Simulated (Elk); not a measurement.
# Bands of Rb2NiO2 in the lowest magnetic state tried

Wanted: the exchange-split electronic structure of Rb2NiO2.

Calculated with Elk 11.2.3 (patched build); PBE with U = 6.90 eV, J = 0.90 eV on Ni d; all-electron APW+lo, Dirac cores, scalar-relativistic bands.

## 1. Set-up

Symmetry: I4/mmm, No. 139, tetragonal system. The conventional cell has a = 4.166 Å, b = 4.166 Å, c = 13.146 Å, α = 90.00°, β = 90.00°, γ = 90.00°. Nearest to Rb lie 5 O at 2.86 to 2.97 Å. Ni has 2 O at 1.67 Å nearest. Nearest to O lie 1 Ni at 1.67 Å and 5 Rb at 2.86 to 2.97 Å. Farther neighbours and most contacts between anions are not listed.

## 2. Ground-state run

Bands and densities of states are read from a converged potential, so the magnetic state comes first.

This is the lowest of the starts that converged (ferro +).

Moments are seeded by fields in the spheres (the last three columns under atoms), set against the wanted direction and reduced each loop.

elk.in reads:

```
tasks
  0
  33
  73

xctype
  20

rgkmax
  7.0

nempty
  12

swidth
  0.003

reducebf
  0.6

epsengy
  1e-05

maxscl
  100

lmaxi
  2

spinpol
  .true.

sppath
  './'

avec
  -3.93629951760 3.93629951760 12.42116981717
  3.93629951760 -3.93629951760 12.42116981717
  3.93629951760 3.93629951760 -12.42116981717

atoms
  3
  'Rb.in'
  2
  0.3451000000 0.3451000000 0.0000000000   0.000000 0.000000 0.000000
  0.6549000000 0.6549000000 0.0000000000   0.000000 0.000000 0.000000
  'Ni.in'
  1
  0.0000000000 0.0000000000 0.0000000000   0.000000 0.000000 -0.300000
  'O.in'
  2
  0.1273000000 0.1273000000 0.0000000000   0.000000 0.000000 0.000000
  0.8727000000 0.8727000000 0.0000000000   0.000000 0.000000 0.000000

ngridk
  6 6 6

dft+u
  1 1
  2 2 0.253570 0.033074

plot3d
  0 0 0
  1 0 0
  0 1 0
  0 0 1
  37 37 37
```

On the command line:

```sh
OMP_NUM_THREADS=4 elk
```

Numbers of over 12 decimals in the logs are rounded to 6 here.

The program printed:

```text
Warning(linengy): could not find 1 linearisation energies in s.c. loop 6
Warning(linengy): could not find 1 linearisation energies in s.c. loop 7
Warning(gndstate): core states of species 2 leak from the muffin-tin :   0.7167339070E-02
Warning(gndstate): forces or DFT+U at lmaxo under 8 : 6
  [figures from our tests cut]: type lmaxo 8 and lmaxapw 10

--- INFO.OUT ---
┌─────────────────────────┐
│ Elk code version 11.2.3 │
└─────────────────────────┘

All units are atomic (Hartree, Bohr, etc.)

┌─────────────────────────────────────────────────┐
│ Ground-state run starting from atomic densities │
└─────────────────────────────────────────────────┘

Lattice vectors :
  -3.936299518       3.936299518       12.42116982
   3.936299518      -3.936299518       12.42116982
   3.936299518       3.936299518      -12.42116982

Species : 1 (Rb)
 parameters loaded from : Rb.in
 name : rubidium
 nuclear charge    :   -37.00000000
 electronic charge :    37.00000000
 atomic mass :    155798.2686
 muffin-tin radius :    2.600000000
 number of radial points in muffin-tin :   1193
 inner part over the whole radius :   0.9947532429E-02
 number on inner part of muffin-tin    :    847
 approximate nuclear radius :   0.7999050501E-04
 number of mesh points to nuclear radius :    413
 atomic positions (lattice), magnetic fields (Cartesian) :
  1 :   0.34510000  0.34510000  0.00000000    0.00000000  0.00000000  0.00000000
  2 :  -0.34510000 -0.34510000  0.00000000    0.00000000  0.00000000  0.00000000

Species : 2 (Ni)
 parameters loaded from : Ni.in
 name : nickel
 nuclear charge    :   -28.00000000
 electronic charge :    28.00000000
 atomic mass :    106991.5231
 muffin-tin radius :    1.778531335
 number of radial points in muffin-tin :    993
 inner part over the whole radius :   0.9897513565E-02
 number on inner part of muffin-tin    :    695
 approximate nuclear radius :   0.7325707712E-04
 number of mesh points to nuclear radius :    341
 atomic positions (lattice), magnetic fields (Cartesian) :
  1 :   0.00000000  0.00000000  0.00000000    0.00000000  0.00000000 -0.30000000

Species : 3 (O)
 parameters loaded from : O.in
 name : oxygen
 nuclear charge    :   -8.000000000
 electronic charge :    8.000000000
 atomic mass :    29165.12205
 muffin-tin radius :    1.333898501
 number of radial points in muffin-tin :    593
 inner part over the whole radius :   0.9918826141E-02
 number on inner part of muffin-tin    :    404
 approximate nuclear radius :   0.5115538663E-04
 number of mesh points to nuclear radius :    176
 atomic positions (lattice), magnetic fields (Cartesian) :
  1 :   0.12730000  0.12730000  0.00000000    0.00000000  0.00000000  0.00000000
  2 :  -0.12730000 -0.12730000  0.00000000    0.00000000  0.00000000  0.00000000

Total number of atoms per unit cell :    5
Total muffin-tin volume :    190.6928951
 ratio of muffin-tin to unit cell volume :   0.2477055559

Spin treatment :
 spin-polarised
 global magnetic field (Cartesian) :    0.000000000       0.000000000       0.000000000
 collinear magnetisation in z-direction

Number of Bravais lattice symmetries :   16
Number of crystal symmetries         :   16
Crystal has inversion symmetry
Real symmetric eigensolver will be used

k-point grid :      6     6     6
k-point offset :    0.000000000       0.000000000       0.000000000
k-point set is reduced with full crystal symmetry group
Total number of k-points :       30

Muffin-tin radius times maximum |G+k| :    7.000000000
 using average radius
Maximum |G+k| for APW functions       :    3.628323522
Maximum (1/2)|G+k|²                   :    6.582365789
Maximum |G| for potential and density :    12.00000000
Constant for pseudocharge density :    8
 order of it for each species :   15  15  13
 order of it for pair densities of each species (exact exchange by exxq0 0: 15) :   15   8   4
Radial integration step length :    1

G-vector grid sizes :     54    54    54
Number of G-vectors :    22371

Maximum angular momentum used for
 APW functions            :    8
 outer part of muffin-tin :    6
 inner part of muffin-tin :    2

Number of empty states         :     60
Total number of valence states :    168
Total number of core states    :     72

Third-order local-orbitals added for an l without core states : T
Total number of local-orbitals :     54

Exchange-correlation functional :     20     0     0
 Perdew-Burke-Ernzerhof, Phys. Rev. Lett. 77, 3865 (1996)
 gradient requirement :    1
 generalised gradient approximation (GGA)

DFT+U calculation
 fully localised limit (FLL)
 see Phys. Rev. B 52, R5467 (1995)
 species : 2 (Ni), l = 2, U =   0.25357000, J =   0.03307400

Smearing type :    3
 Fermi-Dirac
Smearing width :   0.3000000000E-02
Effective electronic temperature (K) :    947.3250744

Mixing type :    3
 Broyden mixing, J. Phys. A: Math. Gen. 17, L317 (1984)

Kohn-Sham potential initialised from atomic data

┌──────────────────────────────┐
│ Self-consistent loop started │
└──────────────────────────────┘

┌─────────────────┐
│ Loop number : 1 │
└─────────────────┘

Energies :
 Fermi                       :    -0.45863313045783E-02
 sum of occupied eigenvalues :     -4462.7600296785
 electron kinetic            :      7827.1006894765
 core electron kinetic       :      7561.0769726986
 Coulomb                     :     -15180.100435922
 Coulomb potential           :     -11915.733717608
 nuclear-nuclear             :     -863.65001278301
 electron-nuclear            :     -16730.597773177
 Hartree                     :      2414.1473500379
 Madelung                    :     -9222.2335771180
 xc potential                :     -374.01324502319
 xc effective B-field        :    -0.94139185579776E-01
 external B-field            :      0.000000
 exchange                    :     -277.31212423096
 correlation                 :     -5.496982
 DFT+U                       :     0.614949
 electron entropic           :    -0.36806407112954E-02
 total energy                :     -7635.1975848255
 (external B-field energy excluded from total)

Density of states at Fermi energy :    116.6044730
 (states/Hartree/unit cell)

Estimated indirect band gap :   0.3051835822E-02
 from k-point 7 to k-point 15
Estimated direct band gap   :   0.6503342876E-02
 at k-point 19

Charges :
 core                        :    72.00000000
 valence                     :    46.00000000
 interstitial                :    8.613620951
 muffin-tins (core leakage)
  species : 1 (Rb)
   atom 1                    :    35.30131105     (  0.9384698555E-04)
   atom 2                    :    35.30131105     (  0.9384698555E-04)
  species : 2 (Ni)
   atom 1                    :    25.32635607     (  0.7284392178E-02)
  species : 3 (O)
   atom 1                    :    6.728700435     (  0.2481123175E-05)
   atom 2                    :    6.728700435     (  0.2481123175E-05)
 total in muffin-tins        :    109.3863790
 total calculated charge     :    117.9924069
 total charge                :    118.0000000
 error                       :   0.7593051388E-02

Moments :
 interstitial                :   0.3017993745E-01
 muffin-tins
  species : 1 (Rb)
   atom 1                    :  -0.2232739049E-02
   atom 2                    :  -0.2232739049E-02
  species : 2 (Ni)
   atom 1                    :    1.785222791
  species : 3 (O)
   atom 1                    :   0.9453100123E-01
   atom 2                    :   0.9453100123E-01
 total in muffin-tins        :    1.969819315
 total moment                :    1.999999252

[... earlier loops left out ...]

┌──────────────────┐
│ Loop number : 29 │
└──────────────────┘

Energies :
 Fermi                       :     0.140943
 sum of occupied eigenvalues :     -4450.4480667397
 electron kinetic            :      7827.6028553314
 core electron kinetic       :      7560.0079771637
 Coulomb                     :     -15179.904671813
 Coulomb potential           :     -11910.659617534
 nuclear-nuclear             :     -863.65001278301
 electron-nuclear            :     -16735.030199033
 Hartree                     :      2418.7755400032
 Madelung                    :     -9224.5748630457
 xc potential                :     -367.30448106518
 xc effective B-field        :    -0.86823534445432E-01
 external B-field            :      0.000000
 exchange                    :     -276.95100256449
 correlation                 :     -5.503032
 DFT+U                       :     0.671842
 electron entropic           :    -0.35024788734211E-09
 total energy                :     -7634.0840092956
 (external B-field energy excluded from total)

Density of states at Fermi energy :   0.1862723702E-05
 (states/Hartree/unit cell)

Estimated indirect band gap :   0.1125600526
 from k-point 1 to k-point 4
Estimated direct band gap   :   0.1138958236
 at k-point 1

Charges :
 core                        :    72.00000000
 valence                     :    46.00000000
 interstitial                :    9.130086671
 muffin-tins (core leakage)
  species : 1 (Rb)
   atom 1                    :    35.42802213     (  0.9299399163E-04)
   atom 2                    :    35.42802213     (  0.9299399163E-04)
  species : 2 (Ni)
   atom 1                    :    25.68064656     (  0.7167339070E-02)
  species : 3 (O)
   atom 1                    :    6.166611260     (  0.2508998351E-05)
   atom 2                    :    6.166611260     (  0.2508998351E-05)
 total in muffin-tins        :    108.8699133
 total calculated charge     :    117.9925355
 total charge                :    118.0000000
 error                       :   0.7464501961E-02

Moments :
 interstitial                :   0.1554438647
 muffin-tins
  species : 1 (Rb)
   atom 1                    :   0.2846759732E-02
   atom 2                    :   0.2846759732E-02
  species : 2 (Ni)
   atom 1                    :    1.493182348
  species : 3 (O)
   atom 1                    :   0.1728461340
   atom 2                    :   0.1728461340
 total in muffin-tins        :    1.844568136
 total moment                :    2.000012000

┌──────────────────────────────┐
│ Self-consistent loop stopped │
└──────────────────────────────┘

Warning : core states of species 2 leak from the muffin-tin :   0.7167339070E-02

Warning : forces or DFT+U at lmaxo under 8 : 6

Wrote STATE.OUT
```

Run time: 5.7 min. Hardware: 4 threads of Arm Neoverse V1, shared host; peak memory 0.49 GiB.

Spin moment in the muffin-tin sphere by atom:

```csv
atom,spin moment in the muffin-tin sphere (μB)
Rb1,0.00
Rb2,0.00
Ni3,1.49
O4,0.17
O5,0.17
```

This step gave:

- density of states at the Fermi level: 6.85e-8 states/eV/cell
- moment between the spheres: 0.1554 μB
- magnetization: 2.000 μB
- final state: ferromagnetic

## 3. Levels along a path and on the mesh

The potential is kept. Point names follow a standard table for this cell's lattice and can differ from other conventions. The density of states is interpolated from the levels on the mesh (so its value at the Fermi level can differ from the smeared one of the ground-state run), and the bands are solved anew along a path of special points.

elk.in, as its differences from that of step 2:

```diff
@@ -1,5 +1,5 @@
 tasks
-  0
-  33
-  73
+  10
+  20
+  15
 
@@ -48,3 +48,3 @@
   1
-  0.0000000000 0.0000000000 0.0000000000   0.000000 0.000000 -0.300000
+  0.0000000000 0.0000000000 0.0000000000   0.000000 0.000000 -0.000300
   'O.in'
@@ -61,7 +61,14 @@
 
-plot3d
-  0 0 0
-  1 0 0
-  0 1 0
-  0 0 1
-  37 37 37
+wplot
+  300 60 1
+  -0.35000 0.25000
+
+plot1d
+  7 84
+  0.00000000 0.00000000 0.00000000
+  0.00000000 0.00000000 0.50000000
+  0.25000000 0.25000000 0.25000000
+  0.00000000 0.50000000 0.00000000
+  0.00000000 0.00000000 0.00000000
+  0.50000000 0.50000000 -0.50000000
+  0.27510680 0.72489320 -0.27510680
```

On the command line:

```sh
OMP_NUM_THREADS=4 elk
```

The program printed:

```text
┌─────────────────────────────────┐
│ Elk code version 11.2.3 started │
└─────────────────────────────────┘

Info(readinput): the functional depends on the density's gradient
 muffin-tin radial points multiplied by    2.00000
 (not where nrmtscf is given)

┌───────────────────┐
│ Current task : 10 │
└───────────────────┘
Info(checkmt): changed muffin-tin radius of species 2 (Ni) from   2.4000 to   1.7785
Info(checkmt): changed muffin-tin radius of species 3 (O) from   1.8000 to   1.3339

Info(writedos):
 Total density of states written to TDOS.OUT

 Partial density of states written to PDOS_Sss_Aaaaa.OUT
 for all species and atoms

 Spin-quantisation axis :    0.000000000       0.000000000       1.000000000

 Eigenvalues of a random matrix symmetrised with the site
 symmetries in the Yₗₘ basis written to ELMIREP.OUT for all
 species and atoms. Degenerate eigenvalues correspond to
 irreducible representations of each site symmetry group

 Interstitial density of states written to IDOS.OUT

 Fermi energy is at zero in plots

 DOS units are states/Hartree/unit cell

┌───────────────────┐
│ Current task : 20 │
└───────────────────┘

Info(bandstr):
 Band structure plot written to BAND.OUT

 Fermi energy is at zero in plot

 Vertex location lines written to BANDLINES.OUT

┌───────────────────┐
│ Current task : 15 │
└───────────────────┘

Info(writelsj):
 muffin-tin L, S and J expectation values written to LSJ.OUT

┌──────────────────┐
│ Elk code stopped │
└──────────────────┘
```

The job ended after 62 s (4 threads; peak memory 0.66 GiB).

The electronic bands at the labelled points (eV, zero at the Fermi level; # counts the bands kept):

```csv
point,up #9,up #10,up #11,up #12,down #9,down #10,down #11,down #12
Γ,-2.61,-1.52,-1.52,1.58,-2.21,1.69,1.80,1.80
0.48 of the way,-2.54,-1.90,-1.54,2.38,-2.28,1.67,1.73,2.46
X,-2.20,-1.60,-1.56,2.76,-1.90,1.69,1.80,2.76
halfway,-2.18,-1.60,-1.56,2.84,-1.89,1.70,1.77,2.86
P,-2.18,-1.57,-1.57,3.06,-1.89,1.73,1.73,3.11
halfway,-2.40,-1.82,-1.71,2.93,-2.10,1.64,1.71,2.97
N,-2.66,-2.06,-1.83,2.73,-2.37,1.54,1.69,2.76
halfway,-2.68,-1.80,-1.68,2.23,-2.37,1.65,1.75,2.34
Γ,-2.61,-1.52,-1.52,1.58,-2.21,1.69,1.80,1.80
halfway,-2.60,-1.54,-1.54,2.09,-2.19,1.81,1.81,2.20
M,-2.58,-1.59,-1.59,3.07,-2.17,1.80,1.80,3.19
halfway,-2.70,-1.80,-1.66,3.17,-2.30,1.67,1.79,3.27
S,-2.65,-2.05,-1.80,2.79,-2.36,1.56,1.72,2.82
```

The density of states has structure finer than the step of the table below, so its rows give means over 1 eV, whole bins alone (the curve runs from -9.52 to 6.75 eV). Peaks (eV: height): up -7.2: 12.2, -4.0: 11.6, -2.9: 7.82, -1.7: 6.19; down -6.1: 6.12, -3.2: 16.5, -2.3: 6.50, 1.7: 10.2; Rb1 p up -7.2: 0.0555, -2.9: 0.0832, 4.9: 0.0594, 5.2: 0.0823; Rb1 p down -3.1: 0.0755, -2.7: 0.0673, -2.4: 0.0732, 5.2: 0.0679; Ni3 d up -7.2: 9.58, -6.4: 3.11, -4.0: 10.2.

The density of states by energy, zero at the Fermi level; means over each step; 7 of 8 lines; values in states/eV/cell:

```csv
energy (eV),up,down,Rb1 p up,Rb1 p down,Ni3 d up,Ni3 d down,O4 p up
-8,0,0,0,0,0,0,0
-7,2.08,0,0.00968,0,1.60,0,0.0667
-6,0.922,1.00,0.00776,0.00802,0.469,0.488,0.107
-5,0,0,0,0,0,0,0
-4,2.00,0.00333,0.00108,5.6e-6,1.76,5.9e-4,9.1e-4
-3,3.68,6.08,0.0328,0.0341,0.169,2.16,0.801
-2,2.30,1.92,0.0147,0.0168,0.349,0.216,0.502
-1,0.0190,0,2.1e-4,0,0.00249,0,0.00469
0,0,0,0,0,0,0,0
1,0,0.0164,0,2.4e-5,0,0.0112,0
2,0.183,2.12,0.00149,0.00500,0.0194,1.35,0.00846
3,0.887,0.911,0.0115,0.0116,0.0445,0.0540,0.0463
4,0.986,0.968,0.00876,0.00829,0.0550,0.0639,0.0404
5,1.94,1.97,0.0364,0.0352,0.0273,0.0472,0.0496
6,0.846,0.788,0.0110,0.0105,0.0199,0.0218,0.0172
```

## 4. Summary of results

| Quantity | Value |
| --- | --- |
| state | ferromagnetic |
| largest moment | 1.49 μB |

**Reading.** Right at the Fermi level (the table gives means over its steps) the density of states is 0 states/eV a cell for spin up and 0 for spin down: a gap in both channels. Within the window shown, the centres of the Ni3 d states of the two spins lie 3.3 eV apart, a rough measure of the splitting of the spins, to which the U adds. The state is the lowest of the starts that converged; no opposed start was among them. These are Kohn–Sham levels without spin–orbit coupling. With a GGA and lmaxo under 10 this build's totals carry angular errors that reach some ten meV an atom in oxides, so smaller differences are in doubt. A linearisation energy was not found in some loops, which can move the energies.

[Logs and program files are shortened in this print: banners, set-up blocks, solver, clock and traceback lines can be left out without a mark of their own.]

[Logs are printed without paths, hosts, clocks, repeated set-up lines and the standing remarks that a program may print on its own settings, such as how far it seeks lower states.]

[Hosts, paths, dates, database ids (printed as entryN), source tags and the programs' standing remarks are cut or masked in the printed files.]

[Where a cell is said to come from a database of computed structures, the database is the Materials Project.]
